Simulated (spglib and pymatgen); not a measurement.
An unreduced description of a crystal follows.

```
Rb2LiBiF6
1.0
   -8.41967    -1.69951     2.14493
    6.95933     7.70908    -3.11569
    1.38452     9.22560    -5.52641
Bi F Li Rb
1 6 1 2
Direct
  0.16797   0.24198   0.75493
  0.94050   0.27202   0.23991
  0.39544   0.21194   0.26995
  0.91046   0.72696   0.26995
  0.91046   0.24198   0.75493
  0.42548   0.75700   0.23991
  0.42548   0.24198   0.75493
  0.66797   0.24198   0.75493
  0.91797   0.74198   0.75493
  0.41797   0.74198   0.75493
```

**Question.** Reduce this cell to its standard setting and name the space group.

**Answer.** Cubic, point group m-3m, Pearson symbol cF40; the primitive cell holds 10 atoms. Sites, in one of the equivalent choices of origin:

Space group Fm-3m (No. 225); a = 8.8532 Å, b = 8.8532 Å, c = 8.8532 Å, α = 90.00°, β = 90.00°, γ = 90.00°

| atom | site | symmetry | x | y | z |
|---|---|---|---|---|---|
| Rb | 8c | -43m | 0.2500 | 0.2500 | 0.2500 |
| Li | 4b | m-3m | 0.5000 | 0.5000 | 0.5000 |
| Bi | 4a | m-3m | 0.0000 | 0.0000 | 0.0000 |
| F | 24e | 4m.m | 0.0000 | 0.0000 | 0.2575 |

Structure: Materials Project mp-1110656, relaxed with DFT. Worked out with spglib and pymatgen to 0.01 Å.
